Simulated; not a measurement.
Defect migration in monolayer 1H MoTe2: Te vacancy, neutral cell. These are PBE, PAW (plane waves to 420 eV) values and carry that method's errors.

48-site cell at the relaxed PBE lattice, the Γ point alone, smearing 0.01 eV, spin-restricted, no finite-size correction. Energies are static. Spin-orbit coupling is left out. The charge state is imposed; whether it is stable for some Fermi level was not computed. Forms of the defect that were not tried may lie lower.

One image of a converged migration path:

```yaml
crystal:
  lattice:
    - [14.22051, 0.00000, 0.00000]
    - [-7.11025, 12.31532, 0.00000]
    - [0.00000, 0.00000, 20.00000]
  atoms:
    - { symbol: Mo, position: [0.09163, 0.16124, 0.50252] }
    - { symbol: Mo, position: [0.08353, 0.41390, 0.50137] }
    - { symbol: Mo, position: [0.08083, 0.66043, 0.49991] }
    - { symbol: Mo, position: [0.09444, 0.91879, 0.50042] }
    - { symbol: Mo, position: [0.34741, 0.16415, 0.49269] }
    - { symbol: Mo, position: [0.33520, 0.41830, 0.49916] }
    - { symbol: Mo, position: [0.33289, 0.66818, 0.50134] }
    - { symbol: Mo, position: [0.33623, 0.92839, 0.49762] }
    - { symbol: Mo, position: [0.57241, 0.16253, 0.49480] }
    - { symbol: Mo, position: [0.58362, 0.41552, 0.49696] }
    - { symbol: Mo, position: [0.58392, 0.66971, 0.50100] }
    - { symbol: Mo, position: [0.58259, 0.92065, 0.50027] }
    - { symbol: Mo, position: [0.83480, 0.16668, 0.50134] }
    - { symbol: Mo, position: [0.83031, 0.41431, 0.49994] }
    - { symbol: Mo, position: [0.83675, 0.66873, 0.50109] }
    - { symbol: Mo, position: [0.83647, 0.92012, 0.50221] }
    - { symbol: Te, position: [0.16974, 0.32952, 0.59076] }
    - { symbol: Te, position: [0.16627, 0.58061, 0.59167] }
    - { symbol: Te, position: [0.16887, 0.82742, 0.59031] }
    - { symbol: Te, position: [0.20768, 0.07621, 0.59366] }
    - { symbol: Te, position: [0.41826, 0.32926, 0.58608] }
    - { symbol: Te, position: [0.41702, 0.58434, 0.59107] }
    - { symbol: Te, position: [0.41556, 0.84324, 0.58986] }
    - { symbol: Te, position: [0.66038, 0.08702, 0.58904] }
    - { symbol: Te, position: [0.65687, 0.32512, 0.58828] }
    - { symbol: Te, position: [0.66646, 0.58204, 0.58915] }
    - { symbol: Te, position: [0.66694, 0.83748, 0.59118] }
    - { symbol: Te, position: [0.92260, 0.08522, 0.59260] }
    - { symbol: Te, position: [0.91543, 0.33259, 0.59127] }
    - { symbol: Te, position: [0.91415, 0.58014, 0.59127] }
    - { symbol: Te, position: [0.92543, 0.83872, 0.59041] }
    - { symbol: Te, position: [0.17465, 0.08394, 0.40843] }
    - { symbol: Te, position: [0.16646, 0.32852, 0.41150] }
    - { symbol: Te, position: [0.16696, 0.58020, 0.41022] }
    - { symbol: Te, position: [0.16843, 0.82959, 0.40995] }
    - { symbol: Te, position: [0.41793, 0.08044, 0.39873] }
    - { symbol: Te, position: [0.41785, 0.33576, 0.40601] }
    - { symbol: Te, position: [0.41771, 0.58708, 0.41033] }
    - { symbol: Te, position: [0.41402, 0.83586, 0.41141] }
    - { symbol: Te, position: [0.66832, 0.08629, 0.40945] }
    - { symbol: Te, position: [0.66600, 0.33080, 0.40707] }
    - { symbol: Te, position: [0.66974, 0.58835, 0.41052] }
    - { symbol: Te, position: [0.66914, 0.83766, 0.41151] }
    - { symbol: Te, position: [0.92267, 0.08567, 0.41238] }
    - { symbol: Te, position: [0.91662, 0.33190, 0.41070] }
    - { symbol: Te, position: [0.91462, 0.58149, 0.40962] }
    - { symbol: Te, position: [0.92253, 0.83797, 0.41256] }
```

Question: Which atoms (counted from 1) feel the largest forces?

Answer: 
```json
[
 {"atom": "20", "element": "Te", "Fx": "-1.20", "Fy": "0.30", "Fz (eV/Å)": "-0.24"},
 {"atom": "19", "element": "Te", "Fx": "0.08", "Fy": "0.20", "Fz (eV/Å)": "-0.06"},
 {"atom": "1", "element": "Mo", "Fx": "0.14", "Fy": "-0.02", "Fz (eV/Å)": "0.15"},
 {"atom": "8", "element": "Mo", "Fx": "0.17", "Fy": "-0.02", "Fz (eV/Å)": "-0.09"},
 {"atom": "39", "element": "Te", "Fx": "0.05", "Fy": "-0.05", "Fz (eV/Å)": "-0.07"}
]
```
